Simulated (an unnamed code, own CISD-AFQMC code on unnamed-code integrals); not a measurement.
CH3BO, SMILES `B[C]O` (excited triplet) (charge 0, multiplicity 3). This triplet is an excited state, 0.87 eV above the relaxed singlet at the level frozen-core CCSD(T)/cc-pVTZ // PBE0-D3(BJ)/def2-TZVP (unnamed code).

Cartesian coordinates (Å):
SMILES: O[C]B
```xyz
6

B     -0.9790    -0.0695     0.4931
C      0.4963     0.1419     0.3981
O      1.3422     0.0082    -0.5883
H     -1.5656    -0.4337    -0.4881
H     -1.5359     0.1253     1.5292
H      2.2419     0.2278    -0.3143
```
Charge 0, spin multiplicity 3.

Frozen-core correlation energies in cc-pVDZ at a geometry from PBE0-D3(BJ)/def2-TZVP, on an HF energy of -139.07136 Ha (<S^2> = 2.01). Wave-function levels are from the unnamed code, the walk from an own CISD-AFQMC code on the unnamed code integrals (time step 0.005/Ha, trial state from CCSD amplitudes, largest double 0.03).

| level | correlation energy (mHa) |
|---|---|
| MP2 | -356.9 |
| CCSD | -392.3 |
| CCSD(T) | -402.7 |

Q: What correlation energy does phaseless AFQMC give, and where does it lie among these levels?

A: -404.4 ± 0.4 mHa (one standard error). AFQMC minus each level: MP2 -47.6 mHa, CCSD -12.1 mHa, CCSD(T) -1.7 mHa.
